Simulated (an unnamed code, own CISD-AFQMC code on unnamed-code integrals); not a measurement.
H4Si2, SMILES `[SiH2]=[SiH2]` (lower singlet) (charge 0, multiplicity 1). This singlet lies 1.08 eV below the relaxed triplet at the level composite: frozen-core CCSD(T) with HF/cc-pVQZ and the correlation energy extrapolated as X^-3 from cc-pVTZ and cc-pVQZ, plus CCSDT(Q) minus CCSD(T) in cc-pVDZ // B3LYP-D3(BJ)/def2-TZVP (unnamed code).

Cartesian coordinates (Å):
SMILES: [SiH2]=[SiH2]
```xyz
6

Si     1.0761    -0.0831    -0.0262
Si    -1.0761     0.0831     0.0262
H      1.8508     0.1931     1.2026
H      1.8003     0.3112    -1.2535
H     -1.8003    -0.3112     1.2535
H     -1.8508    -0.1930    -1.2026
```
Charge 0, multiplicity 1.

Frozen-core energies in cc-pVDZ from the unnamed code at a geometry from B3LYP-D3(BJ)/def2-TZVP; the HF reference has <S^2> = 0.00 (restricted, and unstable towards unrestricted orbitals) and the T1 diagnostic is 0.017.

| level | energy (Ha) | difference from CCSDT(Q) (mHa) |
|---|---|---|
| HF | -580.11255 | 256.42 |
| MP2 | -580.31380 | 55.17 |
| CCSD | -580.35752 | 11.45 |
| CCSD(T) | -580.36684 | 2.13 |
| CCSDT | -580.36835 | 0.62 |
| phaseless AFQMC, CISD trial (own CISD-AFQMC code on the unnamed code integrals; ±0.32 mHa) | -580.36820 | 0.77 |
| CCSDT(Q) | -580.36897 | 0.00 |
